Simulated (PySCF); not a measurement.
Gas-phase reaction: 2 CH₃SiH₂ + Si₂H₆ + 4 HNC ⇌ 3 H₃SiCCH + Si(NH₂)₄

Computed with PySCF and rigid-rotor harmonic-oscillator thermochemistry at 1 bar. † marks an energy on the PBE0/def2-TZVP geometry and frequencies. CCSD(T) freezes the core. Open shells (unrestricted): CH₃SiH₂ (multiplicity 2); the rest are closed-shell singlets. B3LYP is the form with VWN-RPA correlation. CH₃SiH₂, Si(NH₂)₄: computed as isolated molecules; such fragments, hydroxides, amides, oligomers or adducts are transient or little studied in the gas. CCSD(T) isn't extrapolated to the basis-set limit.

B3LYP/def2-TZVP† gives ΔH°(298 K) = -714 kJ.

Q: What do BLYP/def2-TZVP†, CCSD(T)/def2-SVP†, r2SCAN/def2-TZVP† give?

A: BLYP/def2-TZVP†: -672 kJ; CCSD(T)/def2-SVP†: -598 kJ; r2SCAN/def2-TZVP†: -764 kJ. For scale, ΔH°(298 K) is -714 kJ at this level, -755 kJ at ωB97M-V/def2-TZVP†, and runs from -898 to -497 kJ over the 17 levels computed.
